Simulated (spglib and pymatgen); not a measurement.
```
Ga2Au
1.0
    0.00000     3.05382     3.05382
    3.05382     0.00000     3.05382
    3.05382     3.05382     0.00000
Ga Au
2 1
Cartesian
  1.52691   1.52691   1.52691
  4.58073   4.58073   4.58073
  0.00000   0.00000   0.00000
```

Compute the reciprocal basis b1, b2, b3 (a_i·b_j = 2π δ_ij).

rows in 1/Å:
```
-1.0287   1.0287   1.0287
 1.0287  -1.0287   1.0287
 1.0287   1.0287  -1.0287
```

Zone volume 4.355 Å⁻³.

Reduce the Γ-centred 6×6×6 Monkhorst–Pack mesh by symmetry and time reversal: how many points are left?

16 of 216.

Structure: Materials Project mp-2776, relaxed with DFT. By spglib and pymatgen, symprec 0.01 Å.
